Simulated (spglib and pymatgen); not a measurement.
Space group I4/mmm (No. 139); a = 4.2341 Å, b = 4.2341 Å, c = 10.1437 Å, α = 90.00°, β = 90.00°, γ = 90.00°

```json
[
 {"atom": "Ho", "site": "2a", "symmetry": "4/mmm", "x": "0.0000", "y": "0.0000", "z": "0.0000"},
 {"atom": "Si", "site": "4e", "symmetry": "4mm", "x": "0.0000", "y": "0.0000", "z": "0.3881"},
 {"atom": "Au", "site": "4d", "symmetry": "-4m2", "x": "0.0000", "y": "0.5000", "z": "0.2500"}
]
```

Problem. Which lines does a powder of this crystal give with neutron radiation (λ = 1.5401 Å)?

Solution. Simulated powder pattern, neutron, λ = 1.5401 Å (kinematic, ideal powder, no thermal factors, coherent scattering alone; the 30 strongest lines at most, above 1 %, up to 2θ = 90°):

```
2θ (°)  d (Å)  I/Imax (%)    hkl
------  -----  ----------  -----
17.47   5.072         5.3  (002)
22.73   3.907         1.0  (101)
33.89   2.642          26  (103)
34.76   2.578         100  (112)
35.35   2.536         9.5  (004)
42.66   2.117          57  (200)
46.43   1.954         3.4  (202)
46.90   1.935          22  (114)
49.78   1.830          22  (105)
54.19   1.691         2.4  (006)
55.56   1.652          22  (213)
56.57   1.625          17  (204)
61.91   1.497          31  (220)
63.08   1.472          22  (116)
64.87   1.436         2.0  (222)
67.60   1.384          27  (215)
68.34   1.371         2.1  (107)
71.31   1.321         6.4  (206)
72.49   1.302         7.5  (303)
73.00   1.295          60  (312)
73.36   1.289          12  (224)
74.79   1.268          11  (008)
81.14   1.184          20  (314)
83.31   1.159          11  (305)
84.00   1.151         3.3  (217)
86.80   1.121         5.1  (226)
87.92   1.109          12  (323)
```

Coordinates from mp-569013 of the Materials Project (computed, not measured). By spglib and pymatgen, symprec 0.01 Å.
